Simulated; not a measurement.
Checking a run of the unnamed code on a (101) slab of Ga (parent structure as set up here; 6 atoms in the cell). The aim is a self-consistent single point with DFT, PBEsol, plane waves, default PAW files made with PBE.

Input as run:

Input for the unnamed code:
```yaml
# Ga
crystal:
  lattice:
    - [3.42889300, 0.00000000, 0.00000000]
    - [0.00000000, 4.84918600, 0.00000000]
    - [0.00000000, 0.00000000, 20.74620000]
  atoms:
    - { symbol: Ga, position: [0.00000000, 0.75000000, 0.38561300] }
    - { symbol: Ga, position: [0.50000000, 0.25000000, 0.38561300] }
    - { symbol: Ga, position: [0.00000000, 0.25000000, 0.50000000] }
    - { symbol: Ga, position: [0.50000000, 0.75000000, 0.50000000] }
    - { symbol: Ga, position: [0.00000000, 0.75000000, 0.61438700] }
    - { symbol: Ga, position: [0.50000000, 0.25000000, 0.61438700] }
basis:
  ecutwfc: 210.0
kpoints:
  mp_grid: { grid: [7, 5, 1] }
hamiltonian:
  xc: pbesol
  pseudopotentials: { kind: paw }
scf:
  occupations: { method: gaussian, width: 0.136 }
output:
  forces: true
  eigenvalues: true
  stress: true
```

Output (repeated stretches shortened):

```
WARN basis.ecutwfc = 210 eV is below the records' recommended cutoff, and the density's cutoff is lower with it unless basis.ecutrho_ratio is high enough to …
WARN dft: RAYON_NUM_THREADS=1 ignored (pool sized by the plan → 1); use --threads N
Pseudopotentials: kind: paw
Pseudopotential: Ga, paw, valence charge 13
Crystal: 6 atoms, lattice volume = 344.954 Å³
Basis set: ecut = 210 eV, 2319 PW (Γ), exchange–correlation on 36×48×200 points (8 copies of the dense FFT grid, shifted against one another)
Bands: 47, of which v1, the nominal top of the filled ones, is band 39 counted from 1 (38 counted from 0)
Symmetry: 16 space group operations
Space group: Cmmm (ITA 65), of the structure as read, at distance tolerance 7.0e-5 Å
k-points: 12 of 35
PAW frozen core: Ga, regenerated for the run's functional, and the local potential with it
Initial density: superposition of atomic densities (neutral atoms: chi_scale 0, normalization atom), corrected by the library's trained network
Initial wavefunctions: pseudopotential atomic-orbital guess
Eigensolver: davidson
Functional: x = pbesol(κ = 0.804, μ = 0.12345679012345678), c = pbesol(β = 0.046)
SCF iter   1: F=—  HF=-22431.343711 eV  |F-HF|=—  |Δ(HF+E_count)|=         —  Δρ=2.98e-2  dr2=1.31e0  ethr=1.77e-3  ⟨swp⟩=6.3  Hψ=1907  notcnv=0
all-band conjugate gradients solve this SCF's bands
preconditioner: auto → LDOS
SCF iter   2: F=—  HF=-22428.094031 eV  |F-HF|=—  |Δ(HF+E_count)|=    3.25e0  Δρ=5.45e-2  dr2=5.98e0  ethr=1.68e-3  ⟨swp⟩=3.0  Hψ=1728  notcnv=0  defer=30
   [... lines left out ...]
SCF iter   6: F=—  HF=-22422.666590 eV  |F-HF|=—  |Δ(HF+E_count)|=   2.96e-5  Δρ=4.01e-5  dr2=3.76e-6  ethr=1.05e-7  ⟨swp⟩=2.2  Hψ=1019  notcnv=0  defer=26
SCF iter   7: F=—  HF=-22422.666594 eV  |F-HF|=—  |Δ(HF+E_count)|=   3.25e-6  Δρ=7.46e-6  dr2=2.11e-7  ethr=4.83e-9  ⟨swp⟩=2.0  Hψ=1010  notcnv=0  defer=26
SCF iter   8: F=-22422.666594 eV  HF=-22422.666594 eV  |F-HF|=2.78e-8  |Δ(HF+E_count)|=   1.78e-7  Δρ=4.54e-6  dr2=3.60e-8  ethr=1.28e-10  ⟨swp⟩=11.4  Hψ=2524  notcnv=0
SCF 1 converged in 8 iterations: F = -22422.666594 eV  dr2 = 3.60e-8
Free energy (F): -22422.666594 eV
Internal energy: -22422.640218 eV  (E = F + TS)
E sigma→0 (E₀):  -22422.653406 eV
Entropy (-TS):   -0.026376 eV (-4.396 meV/atom)
Fermi energy:    0.224799 eV
--- Forces (eV/Å), atoms counted from 1 ---
  atom   1  Ga     0.00000000    -0.00000000     0.14194657
  atom   2  Ga     0.00000000    -0.00000000     0.14194657
  atom   3  Ga     0.00000000     0.00000000     0.00000000
  atom   4  Ga     0.00000000     0.00000000     0.00000000
  atom   5  Ga    -0.00000000     0.00000000    -0.14194657
  atom   6  Ga    -0.00000000     0.00000000    -0.14194657
--- Stress (GPa, compression-positive) ---
       -1.719068       0.000000      -0.000000
        0.000000      -0.914270      -0.000000
       -0.000000      -0.000000      -0.567625
  P = ⅓ Tr σ = -1.0670 GPa (-10.670 kbar)
  The stress holds the Pulay correction. Without it, at fixed plane waves, as pw.x and ABINIT print it: P = -81.1066 GPa
```

### Question
Can these results be used? Check the input.

### Answer
The run is not sound. The fault is a basis or grid far too coarse for these potentials. The error of an incomplete plane-wave basis or grid does not cancel at such settings. To fix it, restore the cutoff that the potentials need and check convergence. The run converged in 8 iterations without an error; against the sound input the free energy rises by 5.83 eV/atom and the largest force goes from 0.284 to 0.142 eV/Å.

The sound input it was made from differs as follows (other fixes are possible):
```diff
-  ecutwfc: 210.0
+  ecutwfc: 420.0
```

With that input, the run converged in 6 iterations: free energy E − TS (on the zero of these files) -22457.6582 eV; Fermi level (on the code's own zero) 0.35 eV; pressure averaged over the cell with its vacuum -2.19 GPa; largest force (vector length) 0.284 eV/Å (DFT, PBEsol, plane waves, default PAW files made with PBE).

On the sound input: the starting cell was generated: these elements placed on a structure prototype, without a prior relaxation; it need not be a known phase or ordering of this composition. The slab is cut from that crystal, and its faces are unrelaxed. Its lattice was rescaled in the plane by a random factor within 2.5 % of one.
